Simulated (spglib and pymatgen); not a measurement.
Simulated powder pattern, Cu Kα1, λ = 1.54056 Å (kinematic, ideal powder, no thermal factors, no anomalous dispersion; the 14 strongest lines at most, above 1 %, up to 2θ = 90°):

```
2θ (°)  I/Imax (%)
------  ----------
22.34          7.5
22.94           13
27.95          100
31.66           34
33.79           14
39.09           22
45.38           23
45.92          8.9
46.98           26
54.15           34
56.94           13
57.76           12
75.65           10
85.01          9.2
```

To which candidate does the pattern belong?
A) ZnPb2F6, P4₂/ncm, origin choice 1 (No. 138), a = b = 5.6475 Å, c = 15.9040 Å, α = β = γ = 90.00°
B) ZnAgF3, R-3, hexagonal axes (No. 148), a = b = 5.4059 Å, c = 16.3054 Å, α = β = 90.00°, γ = 120.00°
C) TlPbF7, P2₁/c (No. 14), a = 8.7885 Å, b = 5.4584 Å, c = 12.2428 Å, α = γ = 90.00°, β = 117.38°
D) RbPbF3, Cc (No. 9), a = 11.0398 Å, b = 6.8299 Å, c = 6.3904 Å, α = γ = 90.00°, β = 121.86°

A, ZnPb2F6, P4₂/ncm, origin choice 1 (No. 138), a = b = 5.6475 Å, c = 15.9040 Å, α = β = γ = 90.00°

Other candidates: ZnAgF3, DFT-relaxed, Materials Project mp-998537; TlPbF7, DFT-relaxed, Materials Project mp-1208131; RbPbF3, DFT-relaxed, Materials Project mp-674508.

Structure: Materials Project mp-20006, relaxed with DFT. (spglib and pymatgen; tolerance 0.01 Å.)
